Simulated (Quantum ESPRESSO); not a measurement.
Cs2LiBiF6 (Fm-3m) under strain

```
BiCs2LiF6
1.0
    0.00000     4.54213     4.54213
    4.54213     0.00000     4.54213
    4.54213     4.54213     0.00000
Cs Li Bi F
2 1 1 6
Cartesian
  6.81319   6.81319   6.81319
  2.27106   2.27106   2.27106
  4.54213   4.54213   4.54213
  0.00000   0.00000   0.00000
  2.29877   4.54213   4.54213
  6.78549   4.54213   4.54213
  4.54213   2.29877   4.54213
  4.54213   6.78549   4.54213
  4.54213   4.54213   2.29877
  4.54213   4.54213   6.78549
```
The cell was made here from a computed Materials Project entry: atoms relaxed in the unchanged cell (PBE without dispersion, pw.x of a modified build of Quantum ESPRESSO, symmetry kept). The parent is Cs2LiBiF6 in Fm-3m; whether this form has been observed was not checked. Stability against distortions was not tested.

The last row's change in full: strained by +2 % along the cube axis and by -1 % across it, atoms relaxed (PBE, pw.x of Quantum ESPRESSO); the other rows go along the same path.

Method: field gradients by a PBE PAW density (pw.x of Quantum ESPRESSO, JTH datasets) with the all-electron reconstruction of Petrilli and co-workers, 22.5 Ha, k-mesh 4×4×4 through Γ. Values are those of the named site's first atom. Cores are frozen. Against all-electron runs on small test molecules, this scheme's |Vzz| missed by +6 % on Li, −6 to +4 % (−29 % in KF) on F. Cs, Bi had no test against all-electron runs. Spin–orbit coupling is left out, a limit on Cs, Bi.

Unchanged cell: Vzz Cs (a.u.) = 0.000, Vzz Li (a.u.) = 0.000, Vzz Bi (a.u.) = 0.000, Vzz F1 (a.u.) = 0.638, Vzz F2 (a.u.) = 0.638.

**Question.** How do these values move along the path (axial strain (%): -2, +2)?

**Answer.** 
| axial strain (%) | Vzz Cs (a.u.) | Vzz Li (a.u.) | Vzz Bi (a.u.) | Vzz F1 (a.u.) | Vzz F2 (a.u.) |
|---|---|---|---|---|---|
| -2 | 0.001 | -0.008 | 0.183 | 0.628 | 0.650 |
| 0 | 0.000 | 0.000 | 0.000 | 0.638 | 0.638 |
| +2 | 0.012 | 0.007 | -0.160 | 0.644 | 0.620 |

As single numbers, gradients under 0.02 a.u. lie near what cutoff and mesh leave (some 0.003 a.u. in our sweeps); these rows share cutoff and mesh counts, so their differences are steadier.
